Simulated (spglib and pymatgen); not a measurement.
Film: Hf(VH2)2, I4₁/a, origin choice 1 (No. 88), a = b = 5.3886 Å, c = 7.8030 Å, α = β = γ = 90.00°.

Substrate: GaAs, F-43m (No. 216), a = b = c = 5.7502 Å, α = β = γ = 90.00°; face (111).

**Question.** Find a small coincidence cell for low-index faces of Hf(VH2)2 on GaAs (111), and its misfit.

**Answer.** One answer among several that fit: lattice matching after Zur and McGill, cells up to 250 Å², about 3 % in length and 1 % in angle, strain as put on the film; geometry alone, chemistry at the interface ignored.

```csv
film face,film meshes,substrate meshes,area (Å²),side 1 (Å),side 2 (Å),angle (°),strain 1 (%),strain 2 (%)
(001),none,–,–,–,–,–,–,–
(100),none,–,–,–,–,–,–,–
(110),7,15,214.8,12.20,17.72,83.4,+1.0,+2.1
(101),4,7,100.2,10.76,10.76,60.0,-0.2,-1.4
```

GaAs: Coordinates from mp-2534 of the Materials Project (computed, not measured).

The structure is the DFT-relaxed one (GGA, GGA+U or r2SCAN) of Materials Project entry mp-976724. By spglib and pymatgen, symprec 0.01 Å.
